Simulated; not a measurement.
## Refining one setting for RhAu (P1, 4 atoms in the cell)

```yaml
crystal:
  lattice:
    - [4.38085, 0.00000, 0.00000]
    - [0.00000, 2.89999, 0.00000]
    - [0.00000, 0.00000, 4.47271]
  atoms:
    - { symbol: Rh, position: [0.75504, 0.49290, 0.32077] }
    - { symbol: Rh, position: [0.24686, 0.52980, 0.66561] }
    - { symbol: Au, position: [0.75096, 0.00307, 0.81706] }
    - { symbol: Au, position: [0.24714, 0.97423, 0.19657] }
```

Method: PBE (plane waves, PAW).

The starting cell was generated: these elements placed on a structure prototype, without a prior relaxation; it need not be a known phase or ordering of this composition. Its atoms were displaced at random. Spin polarisation is off. In the base run, with a pressure of about 34 GPa the cell is away from its equilibrium volume at this level. In the base run, forces exceed 1 eV/Å. The program's pressure includes its estimate of the finite-basis (Pulay) stress.

Held fixed: kpoints.mp_grid.grid = 5 8 5; kpoints.mp_grid.shift = 0.5 0.5 0.5; hamiltonian.xc = pbe; hamiltonian.pseudopotentials = {kind: paw}, with the files named one by one; scf.occupations.method = cold; scf.occupations.width = 0.1 eV.

ΔF is the free energy per atom less that of the last row (840 eV).

The first pressure column holds the program's estimate of the finite-basis (Pulay) stress, which hides part of the cutoff error; the other is without it.

The series runs over basis.ecutwfc = 170 eV; 210 eV; 250 eV; 295 eV; 335 eV; 380 eV; 420 eV; 485 eV; 545 eV; 630 eV; 735 eV; 840 eV.

**Question.** From which setting on does the largest force stay within 0.005 eV/Å of the last one?

**Answer.** From basis.ecutwfc = 380 eV on; the one before it is off by 0.020 eV/Å. The value it settles on is 2.248 eV/Å at this level of theory and with the other settings as held.

**Question.** From which setting on does the energy stay within 5 meV/atom of the last one?

**Answer.** From basis.ecutwfc = 380 eV on; the one before it is off by 21 meV/atom.

```tsv
basis.ecutwfc	ΔF (meV/atom)	pressure (GPa)	largest force (eV/Å)	pressure at a fixed set of plane waves (GPa)	plane waves	iterations
170 eV	27105.0	-41.00	3.551	-1142.46	283	9
210 eV	7090.1	30.92	1.246	-372.18	403	8
250 eV	1456.5	43.58	2.049	-76.07	507	7
295 eV	177.6	34.93	2.327	15.07	653	7
335 eV	21.4	34.22	2.268	31.37	801	6
380 eV	3.9	34.19	2.252	34.00	943	6
420 eV	2.3	34.16	2.250	34.06	1121	6
485 eV	0.64	34.13	2.249	34.07	1389	6
545 eV	0.23	34.12	2.248	34.11	1639	6
630 eV	0.12	34.11	2.248	34.11	2005	6
735 eV	0.05	34.11	2.248	34.11	2581	6
840 eV	0.00	34.11	2.248	34.11	3161	6
```

Keys are those of the program.
